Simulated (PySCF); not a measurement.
Gas-phase reaction: ZnCl2 + Br2 ⇌ ZnBr2 + Cl2

Method: PySCF energies plus ideal-gas RRHO corrections (1 bar). † marks an energy on the PBE0/def2-TZVP geometry and frequencies. MP2 and CCSD(T) freeze the core. All species are closed-shell singlets. Br, Zn: all electrons, no relativistic terms. MP2 isn't extrapolated to the basis-set limit; its ΔH°(298 K) is 34.8 kJ in def2-SVP and 48.8 kJ in def2-TZVPP. CCSD(T) isn't extrapolated to the basis-set limit; its ΔH°(298 K) is 35.2 kJ in def2-SVP and 47.5 kJ in def2-TZVPP. The harmonic model lacks anharmonicity and excited electronic states, which grow with temperature; levels with a mode under 35 cm⁻¹ are left out. Soft modes under 120 cm⁻¹ make the harmonic entropy rough for ZnCl2, ZnBr2.

ΔH° and ΔS° at 298 K: CCSD(T)/def2-SVP† 35 kJ, 1 J/K; M06-2X/def2-TZVP† 39 kJ, 1 J/K; MP2/def2-SVP† 35 kJ, 1 J/K; PBE/def2-TZVP† 46 kJ, 1 J/K; LDA/def2-TZVP† 43 kJ, 1 J/K.

Task: With the heat capacities included, give log10 K (1 bar) at 500, 800, 1400, 1800, 2000 K from CCSD(T)/def2-SVP†, M06-2X/def2-TZVP†, MP2/def2-SVP†, PBE/def2-TZVP†, LDA/def2-TZVP†.

Result: 
```tsv
T (K)	CCSD(T)/def2-SVP†	M06-2X/def2-TZVP†	MP2/def2-SVP†	PBE/def2-TZVP†	LDA/def2-TZVP†
500	-3.6	-4.0	-3.6	-4.7	-4.4
800	-2.2	-2.5	-2.2	-2.9	-2.7
1400	-1.3	-1.4	-1.2	-1.6	-1.5
1800	-1.0	-1.1	-1.0	-1.3	-1.2
2000	-0.9	-1.0	-0.9	-1.1	-1.1
```
